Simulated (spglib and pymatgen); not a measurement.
Film: Sm(AlAu)2, P4/nmm, origin choice 1 (No. 129), a = b = 4.3461 Å, c = 10.4948 Å, α = β = γ = 90.00°.

Substrate: GaN, P6₃mc (No. 186), a = b = 3.1889 Å, c = 5.1924 Å, α = β = 90.00°, γ = 120.00°; face (001).

Question: Find a small coincidence cell for low-index faces of Sm(AlAu)2 on GaN (001), and its misfit.

Answer: This is not unique; one that fits is lattice matching after Zur and McGill, cells up to 250 Å², about 3 % in length and 1 % in angle, strain as put on the film; geometry alone, chemistry at the interface ignored.

| film face | film meshes | substrate meshes | area (Å²) | side 1 (Å) | side 2 (Å) | angle (°) | strain 1 (%) | strain 2 (%) |
|---|---|---|---|---|---|---|---|---|
| (001) | 10 | 21 | 184.9 | 8.44 | 22.32 | 79.1 | -2.9 | +0.7 |
| (100) | 5 | 27 | 237.8 | 11.50 | 20.91 | 81.5 | +1.2 | +3.0 |
| (110) | none | – | – | – | – | – | – | – |
| (101) | 3 | 16 | 140.9 | 11.05 | 12.76 | 90.0 | -2.8 | -2.2 |

GaN: Coordinates from mp-804 of the Materials Project (computed, not measured).

Structure: Materials Project mp-1078787, relaxed with DFT. By spglib and pymatgen, symprec 0.01 Å.
